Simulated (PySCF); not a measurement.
Gas-phase reaction: 2 AlH2Cl → AlCl2 + AlH3 + H

Computed with PySCF and rigid-rotor harmonic-oscillator thermochemistry at 1 bar. † marks an energy on the PBE0/def2-TZVP geometry and frequencies; other levels use their own. MP2 and CCSD(T) freeze the core. 6-31G* has spherical d functions here. Open shells (unrestricted): AlCl2 (multiplicity 2), H (multiplicity 2); the rest are closed-shell singlets. AlH2Cl, AlH3: computed as isolated molecules; such fragments, hydroxides, amides, oligomers or adducts are transient or little studied in the gas. MP2 isn't extrapolated to the basis-set limit. CCSD(T) isn't extrapolated to the basis-set limit.

```csv
level,"ΔH°(298 K), kJ"
CCSD(T)/def2-SVP†,___
HF/6-31G*,275
HF/def2-TZVP†,___
M06-2X/def2-TZVP†,___
MP2/def2-TZVPP†,342
PBE/def2-SVP,336
PBE0/def2-QZVP†,___
PBE0/def2-TZVP,337
r2SCAN/def2-TZVP†,339
ωB97M-V/def2-TZVP†,362
```

**Question.** Fill in the missing entries.

**Answer.** 
- CCSD(T)/def2-SVP†, ΔH°(298 K), kJ: 350
- HF/def2-TZVP†, ΔH°(298 K), kJ: 277
- M06-2X/def2-TZVP†, ΔH°(298 K), kJ: 341
- PBE0/def2-QZVP†, ΔH°(298 K), kJ: 337
